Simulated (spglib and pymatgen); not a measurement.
Tl$_{4}$SiS$_{4}$ in Cc

```cif
data_S16Si4Tl16
_chemical_formula_sum 'Tl16 Si4 S16'
_space_group_name_H-M_alt 'Cc'
_space_group_IT_number 9
_space_group_name_Hall 'C -2yc'
_cell_length_a 12.74336
_cell_length_b 11.42331
_cell_length_c 7.65601
_cell_angle_alpha 90.000
_cell_angle_beta 113.693
_cell_angle_gamma 90.000
loop_
_atom_site_label
_atom_site_type_symbol
_atom_site_symmetry_multiplicity
_atom_site_Wyckoff_symbol
_atom_site_fract_x
_atom_site_fract_y
_atom_site_fract_z
_atom_site_occupancy
Tl1 Tl 4 a 0.28990 0.50540 0.41610 1
Tl2 Tl 4 a 0.19460 0.21740 0.45610 1
Tl3 Tl 4 a 0.12530 0.12900 0.92670 1
Tl4 Tl 4 a 0.48270 0.11200 0.50680 1
Si1 Si 4 a 0.40940 0.20740 0.97120 1
S1 S 4 a 0.42860 0.66000 0.29160 1
S2 S 4 a 0.31050 0.06580 0.80030 1
S3 S 4 a 0.07410 0.64480 0.15530 1
S4 S 4 a 0.32900 0.27630 0.14450 1
```

Q: Decompose the zone-centre vibrations into irreducible representations and say which are IR or Raman active.

A: Point group m, 18 atoms in the primitive cell, 54 modes. Γ = 27A' + 27A''. Acoustic: 2A' + A''. IR active: 25A' + 26A''. Raman active: 25A' + 26A''. Silent: none. (Labels as in phonopy's character tables, standard setting.)

Structure: Materials Project mp-8479, relaxed with DFT. (spglib and pymatgen; tolerance 0.01 Å.)
